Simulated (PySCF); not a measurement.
Gas-phase reaction: BCl3.NH3 + BF3 + B = NH3 + 3 BClF

Energies from PySCF, thermal terms from the rigid-rotor harmonic-oscillator model, ideal gas at 1 bar. † marks an energy on the PBE0/def2-TZVP geometry and frequencies; other levels use their own. MP2 freezes the core. 6-31G* has spherical d functions here. Open shells (unrestricted): B (multiplicity 2), BClF (multiplicity 2); the rest are closed-shell singlets. Spin-orbit splitting is ignored; it lowers the true energy and changes the entropy of B. B3LYP is the form with VWN-RPA correlation. Adducts (BCl3.NH3) have no counterpoise correction, and HF, PBE, BLYP, B3LYP and PBE0 lack dispersion. BCl3.NH3: computed as isolated molecules; such fragments, hydroxides, amides, oligomers or adducts are transient or little studied in the gas. MP2 isn't extrapolated to the basis-set limit.

```tsv
level	ΔH°(298 K), kJ
B3LYP/def2-TZVP†	215
BLYP/def2-TZVP†	181
HF/6-31G*	…
MP2/def2-TZVPP†	284
PBE/def2-TZVP†	…
PBE0/def2-SVP†	260
PBE0/def2-TZVP	…
```

Fill in the missing entries.


- HF/6-31G*, ΔH°(298 K), kJ: 228
- PBE/def2-TZVP†, ΔH°(298 K), kJ: 198
- PBE0/def2-TZVP, ΔH°(298 K), kJ: 230
